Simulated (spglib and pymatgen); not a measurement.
# DyZnIn structure problem

A powder of DyZnIn is hexagonal.

Simulated powder pattern, Cu Kα, λ = 1.54184 Å (kinematic, ideal powder, no thermal factors, no anomalous dispersion; the 18 strongest lines at most, above 1 %, up to 2θ = 90°):

| 2θ (°) | I/Imax (%) |
|---|---|
| 22.26 | 8.9 |
| 25.42 | 4.7 |
| 33.27 | 100 |
| 39.06 | 60 |
| 43.58 | 1.1 |
| 45.41 | 1.5 |
| 50.02 | 9.8 |
| 52.22 | 28 |
| 55.39 | 1.8 |
| 61.41 | 1.3 |
| 65.23 | 26 |
| 67.10 | 26 |
| 70.76 | 10 |
| 83.04 | 7.1 |
| 83.05 | 1.2 |
| 83.91 | 6.4 |

Index the lines and give the lattice centring and cell parameters.

Centring P, a = 4.612 Å, b = 4.612 Å, c = 7.294 Å, α = 90.00°, β = 90.00°, γ = 120.00°. Lines: 22.26° (1 0 -1 0), 25.42° (1 0 -1 1), 33.27° (1 0 -1 2), 39.06° (1 1 -2 0), 43.58° (1 0 -1 3), 45.41° (2 0 -2 0), 50.02° (0004), 52.22° (2 0 -2 2), 55.39° (1 0 -1 4), 61.41° (2 1 -3 0), 65.23° (1 1 -2 4), 67.10° (2 1 -3 2), 70.76° (3 0 -3 0), 83.04° (1 0 -1 6), 83.05° (2 1 -3 4), 83.91° (2 2 -4 0). The structure behind the pattern has space group P6₃/mmc (No. 194); the lines alone need not fix it.

The structure is the DFT-relaxed one (GGA, GGA+U or r2SCAN) of Materials Project entry mp-1018681. Worked out with spglib and pymatgen to 0.01 Å.
